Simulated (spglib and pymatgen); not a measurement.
Simulated powder pattern, Fe Kα, λ = 1.93735 Å (kinematic, ideal powder, no thermal factors, no anomalous dispersion; the 14 strongest lines at most, above 1 %, up to 2θ = 90°):

| 2θ (°) | I/Imax (%) |
|---|---|
| 24.51 | 59 |
| 28.37 | 30 |
| 40.56 | 71 |
| 47.96 | 100 |
| 50.24 | 17 |
| 58.70 | 3.1 |
| 64.57 | 15 |
| 66.46 | 14 |
| 73.79 | 26 |
| 79.10 | 33 |
| 87.77 | 20 |

Q: Pick the candidate that matches the pattern.
A. CaErAl4, F-43m (No. 216), a = b = c = 7.9050 Å, α = β = γ = 90.00°
B. SrCaAl4, F-43m (No. 216), a = b = c = 8.1352 Å, α = β = γ = 90.00°
C. Er2Al3Cu, R-3m, hexagonal axes (No. 166), a = b = 5.4889 Å, c = 13.0296 Å, α = β = 90.00°, γ = 120.00°
D. YErAl4, F-43m (No. 216), a = b = c = 7.8127 Å, α = β = γ = 90.00°

A: A, CaErAl4, F-43m (No. 216), a = b = c = 7.9050 Å, α = β = γ = 90.00°

Other candidates: Er2Al3Cu, DFT-relaxed, Materials Project mp-1225048; SrCaAl4, DFT-relaxed, Materials Project mp-1218345; YErAl4, DFT-relaxed, Materials Project mp-1215901.

Coordinates from mp-1227226 of the Materials Project (computed, not measured). Analysis: spglib and pymatgen, 0.01 Å.
